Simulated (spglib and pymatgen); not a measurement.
Space group P4/nmm, origin choice 1 (No. 129); a = 4.631 Å, b = 4.631 Å, c = 10.586 Å, α = 90.00°, β = 90.00°, γ = 90.00°

| atom | site | symmetry | x | y | z |
|---|---|---|---|---|---|
| Ce | 2c | 4mm | 0.0000 | 0.5000 | 0.2437 |
| Sn | 2b | -4m2 | 0.5000 | 0.5000 | 0.5000 |
| Sn | 2c | 4mm | 0.5000 | 0.0000 | 0.1256 |
| Pt | 2a | -4m2 | 0.0000 | 0.0000 | 0.0000 |
| Pt | 2c | 4mm | 0.5000 | 0.0000 | 0.3699 |

All Pt atoms are moved by 0.15 Å along [010], the rest is kept.

Which space group has the crystal after this change?

Orthorhombic, point group mm2 (order 4, from 16), Pearson symbol oP10. (No energy is implied.) Sites in one of the equivalent settings:

Space group Pmn2₁ (No. 31); a = 4.6306 Å, b = 10.5864 Å, c = 4.6306 Å, α = 90.00°, β = 90.00°, γ = 90.00°

| atom | site | symmetry | x | y | z |
|---|---|---|---|---|---|
| Ce | 2a | m.. | 0.5000 | 0.2437 | 0.0000 |
| Sn | 2a | m.. | 0.5000 | 0.5000 | 0.5000 |
| Sn | 2a | m.. | 0.0000 | 0.1256 | 0.5000 |
| Pt | 2a | m.. | 0.0000 | 0.0000 | 0.0324 |
| Pt | 2a | m.. | 0.0000 | 0.3699 | 0.5324 |

Coordinates from mp-672267 of the Materials Project (computed, not measured). Analysis: spglib and pymatgen, 0.01 Å.
